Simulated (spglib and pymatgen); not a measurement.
Space group Pnma (No. 62); a = 8.9921 Å, b = 5.5159 Å, c = 18.0743 Å, α = β = γ = 90.00°

```tsv
atom	site	symmetry	x	y	z
La	4c	.m.	0.2256	0.7500	0.0297
La	4c	.m.	0.1554	0.7500	0.3002
Sb	4c	.m.	0.4862	0.2500	0.3309
S	8d	1	0.1549	0.0612	0.6733
S	4c	.m.	0.0735	0.2500	0.0427
S	4c	.m.	0.0203	0.2500	0.8464
S	4c	.m.	0.2182	0.2500	0.3578
Br	4c	.m.	0.0963	0.7500	0.4720
```

Q: How many optical modes are there at Γ, of which symmetry, and which show in IR and Raman spectra?

A: Point group mmm, 36 atoms in the primitive cell, 108 modes. Γ = 17Ag + 10B1g + 17B2g + 10B3g + 10Au + 17B1u + 10B2u + 17B3u. Acoustic: B1u + B2u + B3u. IR active: 16B1u + 9B2u + 16B3u. Raman active: 17Ag + 10B1g + 17B2g + 10B3g. Silent: 10Au. (Labels as in phonopy's character tables, standard setting.)

Coordinates from mp-1202647 of the Materials Project (computed, not measured). By spglib and pymatgen, symprec 0.01 Å.
